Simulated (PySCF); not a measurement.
Si(H)2(OH)(OEt) (C₂H₈O₂Si), SMILES CCO[SiH2]O.

Coordinates come from a r2SCAN-D4/def2-SVP optimisation. One conformer was computed; it need not be the lowest.

Calculation: HF/def2-TZVP (PySCF).

```json
{
  "total_energy": "-519.25204 hartree",
  "highest_occupied_level": "-12.11 eV",
  "lowest_empty_level": "3.41 eV",
  "orbital_gap": "15.52 eV",
  "dipole_moment": "1.02 D",
  "quadrupole, principal values (traceless, Buckingham form, about the centre of nuclear charge)": "-8.80, 1.14, 7.66 D·Å",
  "mean_static_polarisability": "52.2 bohr³ (7.74 Å³)",
  "polarisability_principal_values": "49.0, 49.6, 58.1 bohr³"
}
```
